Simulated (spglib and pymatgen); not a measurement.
This cell was written in a non-standard basis with a shifted origin.

```
Na2In5Au6
1.0
    9.47890     9.47890     9.47890
    9.47890     0.00000     9.47890
    9.47890    -9.47890     0.00000
Au In Na
18 15 6
Cartesian
 22.01095   1.82782  16.39442
 19.55241   3.46890  15.57696
 12.53205   5.10998  11.47734
 17.27150   0.95727   9.19643
 14.99060  -6.01000   6.09806
  4.69424   1.01036   4.45698
 10.07351  -6.01000   2.81590
 17.27150  -3.49838   9.19643
 17.27150   8.20835  16.44750
 10.02043   8.20835   9.19643
 14.17314   5.92744  13.93588
 14.99060   3.46890  12.29480
 15.04368  -1.27055   9.19643
 12.53205   1.82782  11.47734
 10.89097  -3.55146   4.45698
 17.27150  -1.27055  11.42425
 12.53205  -4.36892   6.91552
 20.36987   1.01036  13.93588
 12.53205  -6.01000   4.45698
  9.84583   0.78267   7.14320
 24.69718   0.78267  16.62210
 19.32473  -3.32378  11.24965
 12.53205   0.26816   9.19643
 15.21828  -3.32378   7.14320
 19.32473   6.15512  16.62210
  7.79260   3.46890   7.65772
  6.25389  -1.27055   4.45698
  7.79260  -6.01000   1.25624
 15.21828   0.78267  11.24965
  5.73938  -3.32378   1.77075
  9.33131  -1.27055   4.45698
 19.32473   0.78267  11.24965
 12.53205  -2.80926   9.19643
 12.53205  -1.27055   6.08650
 12.53205   8.20835  12.30636
 14.16157   3.46890   9.19643
 17.27150   1.83938  13.93588
 10.90254   3.46890   9.19643
 17.27150   5.09842  13.93588
```

Task: Find the space group, the conventional cell and the occupied Wyckoff positions.

Result: Cubic, point group m-3, Pearson symbol cP39; the primitive cell holds 39 atoms. Sites, in one of the equivalent choices of origin:

Space group Pm-3 (No. 200); a = 9.479 Å, b = 9.479 Å, c = 9.479 Å, α = 90.00°, β = 90.00°, γ = 90.00°

```tsv
atom	site	symmetry	x	y	z
Na	6f	mm2..	0.0000	0.5000	0.1719
In	8i	.3.	0.2834	0.2834	0.2834
In	6g	mm2..	0.0000	0.3377	0.5000
In	1a	m-3.	0.0000	0.0000	0.0000
Au	12j	m..	0.0000	0.1731	0.2594
Au	6h	mm2..	0.2650	0.5000	0.5000
```

Coordinates from mp-607437 of the Materials Project (computed, not measured). Worked out with spglib and pymatgen to 0.01 Å.
